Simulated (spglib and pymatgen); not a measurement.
Space group P4/mbm (No. 127); a = b = 7.4123 Å, c = 4.4743 Å, α = β = γ = 90.00°

| atom | site | symmetry | x | y | z |
|---|---|---|---|---|---|
| Ca | 4h | m.2m | 0.1772 | 0.3228 | 0.5000 |
| Sn | 2a | 4/m.. | 0.0000 | 0.0000 | 0.0000 |
| Ge | 4g | m.2m | 0.3817 | 0.1183 | 0.0000 |

**Question.** Compute the powder pattern for Co Kα radiation (λ = 1.79026 Å).

**Answer.** Simulated powder pattern, Co Kα, λ = 1.79026 Å (kinematic, ideal powder, no thermal factors, no anomalous dispersion; the 30 strongest lines at most, above 1 %, up to 2θ = 90°):

| 2θ (°) | d (Å) | I/Imax (%) | hkl |
|---|---|---|---|
| 23.08 | 4.474 | 61 | (001) |
| 27.95 | 3.706 | 14 | (200) |
| 30.50 | 3.403 | 11 | (111) |
| 31.33 | 3.315 | 5.7 | (210) |
| 36.56 | 2.854 | 78 | (201) |
| 39.28 | 2.664 | 100 | (211) |
| 39.95 | 2.621 | 21 | (220) |
| 44.90 | 2.344 | 65 | (310) |
| 46.64 | 2.261 | 9.3 | (221) |
| 47.17 | 2.237 | 36 | (002) |
| 51.08 | 2.076 | 41 | (311) |
| 51.62 | 2.056 | 15 | (320) |
| 55.73 | 1.915 | 4.7 | (202) |
| 57.26 | 1.868 | 15 | (321) |
| 59.72 | 1.798 | 4.3 | (410) |
| 63.48 | 1.701 | 11 | (222) |
| 65.38 | 1.657 | 6.1 | (420) |
| 66.74 | 1.627 | 7.9 | (331) |
| 67.16 | 1.618 | 39 | (312) |
| 70.33 | 1.554 | 6.2 | (421) |
| 72.50 | 1.514 | 11 | (322) |
| 73.77 | 1.491 | 2.8 | (003) |
| 76.02 | 1.454 | 9.9 | (510) |
| 79.40 | 1.401 | 3.6 | (412) |
| 80.62 | 1.384 | 7.8 | (203) |
| 80.70 | 1.383 | 28 | (511) |
| 82.31 | 1.360 | 11 | (213) |
| 84.46 | 1.332 | 6.2 | (422) |
| 85.75 | 1.316 | 6.3 | (521) |
| 86.18 | 1.310 | 7.7 | (440) |

Coordinates from mp-1078274 of the Materials Project (computed, not measured). By spglib and pymatgen, symprec 0.01 Å.
